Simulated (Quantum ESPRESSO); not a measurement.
Field gradients of K2LiSbF6 from PBE PAW (JTH datasets; density from pw.x of a modified build of Quantum ESPRESSO, gradients reconstructed from it by a script). The input of pw.x:

```
&CONTROL
  calculation = 'scf'
  prefix = 'x'
  pseudo_dir = './pseudo'
  outdir = './out'
  tprnfor = .true.
/
&SYSTEM
  ibrav = 0
  nat = 10
  ntyp = 4
  ecutwfc = 45
  ecutrho = 180
  occupations = 'fixed'
  nbnd = 43
/
&ELECTRONS
  conv_thr = 1e-11
/
ATOMIC_SPECIES
K 39.098 K.GGA_PBE-JTH.UPF
Li 6.940 Li.GGA_PBE-JTH.UPF
Sb 121.760 Sb.GGA_PBE-JTH.UPF
F 18.998 F.GGA_PBE-JTH.UPF
CELL_PARAMETERS angstrom
    0.000000000000     4.299465000000     4.299465000000
    4.299465000000     0.000000000000     4.299465000000
    4.299465000000     4.299465000000     0.000000000000
ATOMIC_POSITIONS crystal
K      0.750000000000     0.750000000000     0.750000000000
K      0.250000000000     0.250000000000     0.250000000000
Li     0.500000000000     0.500000000000     0.500000000000
Sb     0.000000000000     0.000000000000     0.000000000000
F      0.744000000000     0.256000000000     0.256000000000
F      0.256000000000     0.744000000000     0.744000000000
F      0.256000000000     0.744000000000     0.256000000000
F      0.744000000000     0.256000000000     0.744000000000
F      0.256000000000     0.256000000000     0.744000000000
F      0.744000000000     0.744000000000     0.256000000000
K_POINTS automatic
5 5 5 0 0 0
```
The geometry is a computed Materials Project entry, not a measured one. It is K2LiSbF6 in Fm-3m; whether this form has been observed was not checked. Stability against distortions was not tested.

Vzz is the sum of three terms, each taken along its main axis: the smooth valence density, the ions (nucleus and frozen core) with the augmentation charges of all other spheres, and the all-electron minus smooth density in the atom's own sphere. The split hangs on the datasets.  Cores are frozen. Against all-electron runs on small test molecules, this scheme's |Vzz| missed by −6 to +4 % (−29 % in KF) on F.

```
site                         smooth valence density  ions and other spheres  own sphere  Vzz (a.u.)
---------------------------  ----------------------  ----------------------  ----------  ----------
F (atoms 5, 6, 7, 8, 9, 10)                  -0.068                   0.178         [?]         [?]
```

What belongs in the gaps?


- F (atoms 5, 6, 7, 8, 9, 10), own sphere: 0.463
- F (atoms 5, 6, 7, 8, 9, 10), Vzz (a.u.): 0.573
